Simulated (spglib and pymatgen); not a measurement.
Space group I4₁22 (No. 98); a = b = 4.2095 Å, c = 10.6126 Å, α = β = γ = 90.00°

```csv
atom,site,symmetry,x,y,z
Li,4a,2.22,0.0000,0.0000,0.0000
Au,4b,2.22,0.0000,0.0000,0.5000
O,8f,.2.,0.2451,0.7500,0.1250
```

The cell is strained by -2 % along [001]; perpendicular directions and fractional coordinates are kept.

Which space group has the crystal after this change?

Tetragonal, point group 422 (order 8, from 8), Pearson symbol tI16. Geometry alone; nothing is said of energy. Sites in one of the equivalent settings:

Space group I4₁22 (No. 98); a = b = 4.2095 Å, c = 10.4004 Å, α = β = γ = 90.00°

```tsv
atom	site	symmetry	x	y	z
Li	4a	2.22	0.0000	0.0000	0.0000
Au	4b	2.22	0.0000	0.0000	0.5000
O	8f	.2.	0.2451	0.7500	0.1250
```

Coordinates from mp-996959 of the Materials Project (computed, not measured). By spglib and pymatgen, symprec 0.01 Å.
